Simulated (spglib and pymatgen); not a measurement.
CoCuP$_{2}$O$_{7}$ structure problem

Space group P1 (No. 1); a = 4.594 Å, b = 5.373 Å, c = 5.390 Å, α = 101.32°, β = 101.00°, γ = 101.03°

| atom | site | symmetry | x | y | z |
|---|---|---|---|---|---|
| Co | 1a | 1 | 0.2732 | 0.7201 | 0.9028 |
| Cu | 1a | 1 | 0.2715 | 0.0924 | 0.5187 |
| P | 1a | 1 | 0.6852 | 0.5981 | 0.4174 |
| P | 1a | 1 | 0.8690 | 0.1906 | 0.0059 |
| O | 1a | 1 | 0.4957 | 0.4612 | 0.5806 |
| O | 1a | 1 | 0.0429 | 0.3519 | 0.8569 |
| O | 1a | 1 | 0.5101 | 0.7470 | 0.2563 |
| O | 1a | 1 | 0.9926 | 0.7813 | 0.5859 |
| O | 1a | 1 | 0.5569 | 0.0255 | 0.8289 |
| O | 1a | 1 | 0.0592 | 0.0244 | 0.1406 |
| O | 1a | 1 | 0.7835 | 0.3713 | 0.2389 |

Q: Which reflections appear in the electron diffraction pattern down [111]?

A: one of each Friedel pair, out to 0.79 1/Å (kinematic intensities, thin crystal, no double diffraction; above 0.5 % of the strongest):

| hkl | g (1/Å) | d (Å) | I (%) |
|---|---|---|---|
| 0 1 -1 | 0.240 | 4.162 | 19 |
| 1 0 -1 | 0.263 | 3.808 | 0.9 |
| 1 -1 0 | 0.263 | 3.804 | 0.9 |
| 1 -2 1 | 0.430 | 2.327 | 1.6 |
| 2 -1 -1 | 0.467 | 2.140 | 48 |
| 0 2 -2 | 0.480 | 2.081 | 18 |
| 2 0 -2 | 0.525 | 1.904 | 72 |
| 2 -2 0 | 0.526 | 1.902 | 72 |
| 1 2 -3 | 0.644 | 1.552 | 21 |
| 1 -3 2 | 0.645 | 1.551 | 21 |
| 2 1 -3 | 0.670 | 1.493 | 23 |
| 2 -3 1 | 0.671 | 1.491 | 25 |
| 3 -1 -2 | 0.711 | 1.406 | 0.5 |
| 3 -2 -1 | 0.711 | 1.406 | 1.2 |
| 0 3 -3 | 0.721 | 1.387 | 100 |
| 3 -3 0 | 0.789 | 1.268 | 2.5 |

The structure is the DFT-relaxed one (GGA, GGA+U or r2SCAN) of Materials Project entry mp-21403. Analysis: spglib and pymatgen, 0.01 Å.
